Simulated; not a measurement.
# How fast states decay through Y2IO2F, part 2 of 2

Wanted: the relaxed cell of Y2IO2F, its band edges and its decay constants. It is built by putting I for part of the F in the YOF structure of space group P4/nmm, with the volume rescaled by atomic radii. The parent structure comes from the Materials Project.

PBEsol DFT, plane waves, PAW files (the session's first sound run).

So far, gap on the k-mesh (eV): step 3 (the bulk crystal and its band edges, PBEsol) 2.67; step 6 (r2SCAN, cutoff 500 eV) 3.18.

The structure was built from a prototype and need not be the compound's stable phase.

### 7. Complex bands at another level, cutoff 500 eV (continued)

K parallel (-0.5, 0); values up to 1.5 1/Å, a degenerate pair printed once or twice; energies at which all values exceed this have no row. Im kz of the slowest decaying states against energy, zero at the highest filled level on the SCF mesh:

```csv
energy (eV),decay 1 (Å⁻¹),decay 2 (Å⁻¹),decay 3 (Å⁻¹),decay 4 (Å⁻¹)
-1.00,0.494,0.521,0.572,0.735
-0.74,0.516,0.542,0.609,0.635
-0.48,0.502,0.534,0.556,0.638
-0.22,0.293,0.549,0.564,0.662
0.04,0.0551,0.093,0.155,0.343
0.30,0.147,0.181,0.329,0.566
0.56,0.196,0.232,0.384,0.562
0.82,0.231,0.269,0.413,0.554
1.08,0.259,0.297,0.430,0.544
1.34,0.281,0.318,0.439,0.532
1.60,0.299,0.333,0.443,0.516
1.73,0.307,0.339,0.444,0.507
1.99,0.321,0.348,0.441,0.487
2.25,0.331,0.352,0.435,0.463
2.51,0.340,0.352,0.425,0.435
2.77,0.346,0.348,0.350,0.400
3.03,0.213,0.297,0.349,0.353
3.29,0.264,0.303,0.351,0.365
3.55,0.222,0.266,0.329,0.349
3.81,0.231,0.279,0.344,0.518
4.07,0.172,0.197,0.334,0.516
```

At the listed wavevectors the last open channel is at -0.09 eV and the next at +3.29 eV on the grid. At +1.60 eV, the grid energy nearest the filling level (the middle of the gap on the SCF mesh), the slowest state at the listed wavevectors decays with κ = 0.276 Å⁻¹, its amplitude falling by e over 3.6 Å; the first such run, plane (110), gave 0.243 Å⁻¹.

### 8. A check of the settings

This step: PBEsol DFT, plane waves, PAW files; complex bands by layer matching along the plane's normal; changed: scf.eigensolver.kind = "davidson", scf.occupations.width = null, scf.occupations.method = "tetrahedron_uncorrected".

This run repeats an earlier one, its twin (the complex run, plane (110)), with two settings changed (scf.occupations.method, scf.eigensolver.kind; files written aside). It is meant to test how much rests on the smearing and whether the numerical route changes the result or only the time. Where the input is shown as a difference, that is against the step before, not the twin.

Contents of input.yaml:

```yaml
crystal:
  lattice:
    - [6.340633835, 0.0, 0.0]
    - [0.0, 5.812885374, 0.0]
    - [0.0, 2.906442687, 2.906442687]
  atoms:
    - { symbol: "Y", position: [0.6581096392, 0.0, 0.5] }
    - { symbol: "Y", position: [0.3418903608, 0.5, 0.5] }
    - { symbol: O, position: [0.5, 0.0, 0.0] }
    - { symbol: O, position: [0.5, 0.5, 0.0] }
    - { symbol: F, position: [0.0, 0.5, 0.0] }
    - { symbol: I, position: [0.0, 0.0, 0.0] }
kpoints:
  mp_grid: { grid: [4, 8, 8] }
scf:
  occupations: { method: tetrahedron_uncorrected }
  eigensolver: { kind: davidson }
hamiltonian:
  xc: pbesol
output:
  eigenvalues: true
  transmission:
    leads: [[0, 0]]
    kpoints: [[0.0, 0.0], [-0.5, 0.0]]
    e_range: [-1.0, 3.67]
    de: 0.12
```

Command:

```console
$ dft run input.yaml --threads 2 --pin off --max-ram 4096MiB --backend cpu --events-out ev --progress --plain --runs-dir out
```

The job ended after 76 s (2 threads of Arm Neoverse V2, shared host; peak memory 0.97 GiB).

Numbers from this step:

```
free energy                                               : -16954.3734 eV
Fermi energy                                              : 9.087 eV
gap on the k-mesh                                         : 2.672 eV
level to which the leads are filled                       : 1.336 eV from the Fermi level
decay constant at the filling level, zone centre          : 0.2426 Å⁻¹
decay constant at the filling level, slowest listed point : 0.2426 Å⁻¹
```

K parallel (0, 0); values up to 1.5 1/Å, a degenerate pair printed once or twice; energies at which all values exceed this have no row. The Im kz of the slowest decaying states by energy, zero at the Fermi level:

```csv
energy (eV),decay 1 (Å⁻¹),decay 2 (Å⁻¹),decay 3 (Å⁻¹),decay 4 (Å⁻¹)
-1.00,0.402,0.463,0.568,0.598
-0.76,0.309,0.419,0.487,0.566
-0.52,0.433,0.468,0.482,0.496
-0.28,0.318,0.443,0.493,0.582
-0.04,0.0495,0.159,0.451,0.463
0.20,0.130,0.139,0.318,0.456
0.32,0.153,0.173,0.346,0.458
0.56,0.188,0.221,0.379,0.459
0.80,0.212,0.256,0.396,0.458
1.04,0.230,0.283,0.403,0.455
1.28,0.243,0.303,0.405,0.450
1.52,0.251,0.318,0.401,0.441
1.76,0.254,0.328,0.393,0.430
2.00,0.253,0.335,0.380,0.414
2.24,0.247,0.340,0.362,0.392
2.36,0.242,0.342,0.350,0.377
2.60,0.225,0.322,0.330,0.338
2.84,0.193,0.256,0.281,0.284
3.08,0.0903,0.119,0.184,0.212
3.32,0.139,0.145,0.162,0.347
3.56,0.0953,0.300,0.470,0.584
```

K parallel (-0.5, 0); values up to 1.5 1/Å, a degenerate pair printed once or twice; energies at which all values exceed this have no row. The Im kz of the slowest decaying states by energy, zero at the Fermi level:

```csv
energy (eV),decay 1 (Å⁻¹),decay 2 (Å⁻¹),decay 3 (Å⁻¹),decay 4 (Å⁻¹)
-1.00,0.473,0.484,0.560,0.706
-0.76,0.492,0.504,0.594,0.662
-0.64,0.501,0.511,0.595,0.609
-0.40,0.452,0.515,0.522,0.634
-0.28,0.358,0.521,0.525,0.645
-0.04,0.528,0.532,0.663,0.719
0.08,0.0757,0.104,0.202,0.374
0.32,0.147,0.179,0.324,0.524
0.44,0.171,0.203,0.351,0.521
0.68,0.207,0.242,0.383,0.513
0.80,0.222,0.257,0.393,0.508
1.04,0.247,0.281,0.406,0.495
1.16,0.257,0.291,0.410,0.488
1.40,0.275,0.306,0.413,0.470
1.52,0.283,0.311,0.413,0.461
1.76,0.296,0.319,0.410,0.438
1.88,0.301,0.321,0.406,0.426
2.12,0.310,0.322,0.390,0.402
2.24,0.313,0.321,0.362,0.375
2.48,0.243,0.318,0.321,0.329
2.60,0.150,0.246,0.310,0.320
2.84,0.246,0.259,0.321,0.339
2.96,0.202,0.254,0.321,0.322
3.20,0.225,0.279,0.317,0.498
3.32,0.202,0.250,0.314,0.500
3.56,0.0745,0.134,0.159,0.304
```

The energy agrees with the twin's within 2e-6 eV and the result to the printed digits, after as many cycles: the change makes no difference here.

### 9. Summary of results

```json
{"band gap": "2.67 eV", "least decay constant at mid-gap, normal to (110)": "0.243 Å⁻¹", "least decay constant at mid-gap, normal to (001)": "0.277 Å⁻¹", "least decay constant, r2SCAN": "0.276 Å⁻¹"}
```

**Reading.** With PBEsol, the slowest decay at the wavevectors tried is κ = 0.243 Å⁻¹, normal to (110). Through such a film the transmission near mid-gap falls as exp(−2κd), a factor of ten every 4.7 Å. The directions tried decay at nearly the same rate. A free electron under a barrier of half the gap would need a mass of 0.17 mₑ to decay at this rate. With r2SCAN the gap goes from 2.67 to 3.18 eV and the decay constant, over the first 2 listed wavevectors, from 0.243 to 0.276 Å⁻¹. The compound is made up by substitution; its stability against other phases and against distortions of the cell's symmetry was not tested. A semilocal functional narrows gaps, while spin-orbit coupling, left out here, narrows them in compounds of heavy elements, so the error in κ can go either way.

[Logs are printed without paths, hosts, clocks, repeated set-up lines and the standing remarks that a program may print on its own settings, such as how far it seeks lower states.]

[Hosts, paths, dates, database ids (printed as entryN), source tags and the programs' standing remarks are cut or masked in the printed files.]

[New means built here by substitution; the compound itself may be known and measured.]
